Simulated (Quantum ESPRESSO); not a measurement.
# Parameter sweep on Mg₆NiMo (Amm2, 8 atoms in the cell)

```
CELL_PARAMETERS angstrom
      4.71348     0.00000     0.00000
      0.00000     2.93558     5.37411
      0.00000    -2.93558     5.37411
ATOMIC_POSITIONS crystal
  Mg 0.00000 0.82360 0.34598
  Mg 0.00000 0.34598 0.82360
  Mg 0.00000 0.32851 0.32851
  Mg 0.50000 0.67886 0.16302
  Mg 0.50000 0.16302 0.67886
  Mg 0.50000 0.16956 0.16956
  Ni 0.00000 0.80326 0.80326
  Mo 0.50000 0.68721 0.68721
```
Moments meant for the start (each program seeds them in its own way; μB, in the order of the atoms Mg Mg Mg Mg Mg Mg Ni Mo): 0.0 0.0 0.0 0.0 0.0 0.0 0.0 2.0.

Base run A: Quantum ESPRESSO with PBEsol, SSSP 1.1.2 efficiency (PBE) pseudopotentials, self-consistent single point.

Its settings: ecutwfc = 60 Ry; ecutrho = 480 Ry; occupations = smearing; smearing = fd; degauss = 0.0036749 Ry; nspin = 2; input_dft = pbesol; K_POINTS = automatic 5 5 5 0 0 0; conv_thr = 1e-10 Ry; mixing_beta = 0.3.

The starting cell comes from a database of computed structures (which also holds hypothetical and non-ambient phases and stackings), without a prior relaxation at this level. The starting moments vanished: the run ended non-magnetic, which need not be the lowest state.

ΔF is the free energy per atom less that of run A. 

Run A gave: pressure (GPa) -1.36; largest force (eV/Å) 0.096; size of the net moment (μB/atom) 0.00.

Runs:
- B: tot_magnetization = 0
- C: tot_magnetization = 1
- D: tot_magnetization = 2
- E: tot_magnetization = 3
- F: tot_magnetization = 4

Task: Which run ends lowest in free energy?

Result: Lowest: runs A, B, 2.7 meV/atom below the next (run C). Site moments there: Mg 0.00, Mg 0.00, Mg 0.00, Mg 0.00, Mg 0.00, Mg 0.00, Ni 0.00, Mo 0.00 μB. States that were not tried could lie lower.

| run | ΔF (meV/atom) | pressure (GPa) | largest force (eV/Å) | size of the net moment (μB/atom) |
|---|---|---|---|---|
| A | 0.00 | -1.36 | 0.096 | 0.00 |
| B | 0.00 | -1.35 | 0.096 | 0.00 |
| C | 2.7 | -1.13 | 0.103 | 0.12 |
| D | 17.5 | -0.64 | 0.085 | 0.25 |
| E | 45.2 | 0.09 | 0.172 | 0.38 |
| F | 86.6 | 1.06 | 0.309 | 0.50 |
